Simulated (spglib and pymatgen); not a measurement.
## GdGa$_{2}$ in P6/mmm

Space group P6/mmm (No. 191); a = b = 4.1980 Å, c = 4.1805 Å, α = β = 90.00°, γ = 120.00°

```
atom  site  symmetry       x       y       z
----  ----  --------  ------  ------  ------
Gd      1a     6/mmm  0.0000  0.0000  0.0000
Ga      2d      -6m2  0.3333  0.6667  0.5000
```

Q: Do the factor-group analysis of the Γ-point phonons.

A: Point group 6/mmm, 3 atoms in the primitive cell, 9 modes. Γ = B1g + E2g + 2A2u + 2E1u. Acoustic: A2u + E1u. IR active: A2u + E1u. Raman active: E2g. Silent: B1g. (Labels as in phonopy's character tables, standard setting.)

The structure is the DFT-relaxed one (GGA, GGA+U or r2SCAN) of Materials Project entry mp-19773. By spglib and pymatgen, symprec 0.01 Å.
